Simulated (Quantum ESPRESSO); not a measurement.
**EuAl2: one coupling from two orders, and a test**

Aim: get Heisenberg couplings of EuAl2 from the energies of collinear orders, with pencil and paper, and test them on an order left out of the fit.

Method: PBE with U = 6 eV on Eu f (atomic projectors); plane waves with SSSP 1.3 efficiency PBE potentials, no spin-orbit coupling, in Quantum ESPRESSO 7.5.

### 1. Set-up

It takes space group Fd-3m (No. 227, cubic). The conventional cell has a = 8.130 Å, b = 8.130 Å, c = 8.130 Å, α = 90.00°, β = 90.00°, γ = 90.00°. Nearest to Eu lie 12 Al at 3.37 Å and 4 Eu at 3.52 Å. Al has 6 Al at 2.87 Å and 6 Eu at 3.37 Å nearest. Farther neighbours are not listed.

As a file:

```cif
data_structure
_symmetry_space_group_name_H-M 'P 1'
_symmetry_Int_Tables_number 1
_cell_length_a 5.7491
_cell_length_b 5.7491
_cell_length_c 5.7491
_cell_angle_alpha 60.000
_cell_angle_beta 60.000
_cell_angle_gamma 60.000
_cell_volume 134.37
loop_
_atom_site_label
_atom_site_type_symbol
_atom_site_fract_x
_atom_site_fract_y
_atom_site_fract_z
_atom_site_occupancy
Eu1 Eu 0.00000 0.00000 0.00000 1
Eu2 Eu 0.25000 0.25000 0.25000 1
Al3 Al 0.62500 0.62500 0.62500 1
Al4 Al 0.12500 0.62500 0.62500 1
Al5 Al 0.62500 0.62500 0.12500 1
Al6 Al 0.62500 0.12500 0.62500 1
```

The cell comes from the Crystallography Open Database.

### 2. The parallel order

All energies count from this run.

Contents of pw.in:

```
&CONTROL
  calculation = 'scf'
  prefix = 'pwscf'
  outdir = './tmp'
  pseudo_dir = './pseudo'
  disk_io = 'nowf'
/
&SYSTEM
  ibrav = 0
  celldm(1) = 8
  nat = 6
  ntyp = 2
  ecutwfc = 50
  ecutrho = 400
  nbnd = 40
  occupations = 'smearing'
  smearing = 'fd'
  degauss = 0.00367493
  nspin = 2
  starting_magnetization(1) = 0.4118
  starting_magnetization(2) = 0
/
&ELECTRONS
  conv_thr = 1.2d-08
  electron_maxstep = 150
  mixing_beta = 0.3
/
ATOMIC_SPECIES
Eu    151.9640 Eu.paw.z_17.atompaw.wentzcovitch.v1.2.upf
Al     26.9815 Al.pbe-n-kjpaw_psl.1.0.0.UPF
CELL_PARAMETERS alat
   0.0000000000000    0.9602761410169    0.9602761410169
   0.9602761410169    0.0000000000000    0.9602761410169
   0.9602761410169    0.9602761410169    0.0000000000000
ATOMIC_POSITIONS crystal
Eu      0.0000000000    0.0000000000    0.0000000000
Eu      0.2500000000    0.2500000000    0.2500000000
Al      0.6250000000    0.6250000000    0.6250000000
Al      0.1250000000    0.6250000000    0.6250000000
Al      0.6250000000    0.6250000000    0.1250000000
Al      0.6250000000    0.1250000000    0.6250000000
K_POINTS automatic
8 8 8 0 0 0
HUBBARD {atomic}
U Eu-4f 6.0000
```

Run with:

```console
$ OMP_NUM_THREADS=1 mpirun -n 4 pw.x -nk 4 -in pw.in > pw.out
```

What it wrote:

```text
Program PWSCF v.7.5 starts
     [... lines left out ...]
     number of atoms/cell      =            6
     [... lines left out ...]
     number of electrons       =        46.00
     number of Kohn-Sham states=           40
     kinetic-energy cutoff     =      50.0000  Ry
     charge density cutoff     =     400.0000  Ry
     scf convergence threshold =      1.2E-08
     [... lines left out ...]
     48 Sym. Ops., with inversion, found (24 have fractional translation)
     [... lines left out ...]
     number of k points=    29  Fermi-Dirac smearing, width (Ry)=  0.0037
     [... lines left out ...]
     iteration # 13     ecut=    50.00 Ry     beta= 0.30
     [... lines left out ...]
     Magnetic moment per site  (integrated on atomic sphere of radius R)
     atom   1 (R=0.328)  charge= 15.3851  magn=  6.9515
     atom   2 (R=0.328)  charge= 15.3851  magn=  6.9515
     atom   3 (R=0.280)  charge=  1.6721  magn= -0.0057
     atom   4 (R=0.280)  charge=  1.6721  magn= -0.0057
     atom   5 (R=0.280)  charge=  1.6721  magn= -0.0057
     atom   6 (R=0.280)  charge=  1.6721  magn= -0.0057
     [... lines left out ...]
     Tr[ns(  1)] (up, down, total) =   6.89469  0.00910  6.90379
     [... lines left out ...]
     Tr[ns(  2)] (up, down, total) =   6.89469  0.00910  6.90379
     [... lines left out ...]
     the Fermi energy is     9.3901 ev
!    total energy              =   -1443.19553085 Ry
     [... lines left out ...]
     estimated scf accuracy    <          1.1E-09 Ry
     smearing contrib. (-TS)   =      -0.00201017 Ry
     [... lines left out ...]
     total magnetization       =    14.34 Bohr mag/cell
     absolute magnetization    =    14.47 Bohr mag/cell
     convergence has been achieved in  13 iterations
   JOB DONE.
```

It took 2.9 min on 4 MPI ranks of Arm Neoverse V2, shared host; peak memory 1.9 GiB.

Spin moment in the atom's sphere by atom:

```
atom  spin moment in the atom's sphere (μB)
 Eu1                                   6.95
 Eu2                                   6.95
 Al3                                  -0.01
 Al4                                  -0.01
 Al5                                  -0.01
 Al6                                  -0.01
```

This step gave:

- smearing term TS: 0.02735 eV
- magnetization: 14.34 μB
- absolute magnetization: 14.47 μB
- final state: ferromagnetic

### 3. The orders used for the fit

The other orders were run with the same settings, on meshes that hold the same points. Free energies are divided by the number of Eu atoms; q is in fractions of the reciprocal vectors of the first run's cell.

```
order  atoms   mesh  free energy (eV)   eV per Eu  largest moment (μB)
 F ++      6  8×8×8       -19635.6755  -9817.8378                 6.95
AF +-      6  8×8×8       -19635.6781  -9817.8390                 6.93
```

### 4. Counting neighbours

With E = −Σ J e_i·e_j over ordered pairs of unit vectors, turning a neighbour from parallel to opposed costs 2J a Eu atom. So an order lies 2 Σ n J over the parallel one, n being the opposed neighbours in each shell.

```
shell  distance (Å)  neighbours  opposed in AF +-  opposed in AF q=(0,0,1/2) +--+
   J1          3.52           4                 4                               3
   J2          5.75          12                 0                               6
```

Only J1 is kept, as an effective coupling that takes up all reversed shells.

### 5. Solving

```
2 × 4 × J1 = -1.3 meV    (AF +-)
J1 = -0.16 meV
```

### 6. The test

The couplings now give the orders that were left out:

```
2 × 3 × (-0.16) = -1.0 meV    (AF q=(0,0,1/2) +--+)
```

The runs themselves:

```
              order  atoms   mesh  free energy (eV)   eV per Eu  largest moment (μB)  over the parallel order (meV)  foretold (meV)
AF q=(0,0,1/2) +--+     12  8×8×4       -39271.3089  -9817.8272                 6.92                          +10.5            -1.0
```

### 7. One more shell

One way to take up the miss is the next shell. Both differences then fix both couplings, and no order is left for a test.

```
2 × 4 × J1 = -1.3 meV    (AF +-)
2 × 3 × J1 + 2 × 6 × J2 = +10.5 meV    (AF q=(0,0,1/2) +--+)
J1 = -0.16 meV
J2 = +0.96 meV
```

### 8. Mean-field temperature

```
gain of AF +- over disorder = (4 − 2 × 4) × (-0.16) + (12 − 2 × 0) × (+0.96) = 12.2 meV
T = 2 × 12.2 / (3 × 0.08617) = 94 K
```

### 9. What came out

| Quantity | Value |
| --- | --- |
| effective J1 (Eu–Eu at 3.52 Å) | -0.16 meV |
| largest miss on the orders left out | 11 meV |
| J1 with two shells | -0.16 meV |
| J2 with two shells | 0.96 meV |
| mean-field ordering temperature | 94 K |

What this shows: The model misses the order left out by 11 meV, 109 % of the largest energy difference, so it fails: these couplings alone don't describe the crystal. With the next shell added the couplings are J1 = -0.16 and J2 = +0.96 meV, untested. The largest moment changes by 0.46 % between the orders. Shells that were dropped are folded into the couplings or show in the miss. Mean field overstates the temperature of the model, and classical spins understate it for small quantum spins, by up to the factor (S+1)/S. The 4f shell is half filled, so the spin-only picture is fair.

[Logs and program files are shortened in this print: banners, set-up blocks, solver, clock and traceback lines can be left out without a mark of their own.]

[Logs are printed without paths, hosts, clocks, repeated set-up lines and the standing remarks that a program may print on its own settings, such as how far it seeks lower states.]

[Hosts, paths, dates, database ids (printed as entryN), source tags and the programs' standing remarks are cut or masked in the printed files.]

[Where a cell is said to come from a database of computed structures, the database is the Materials Project.]
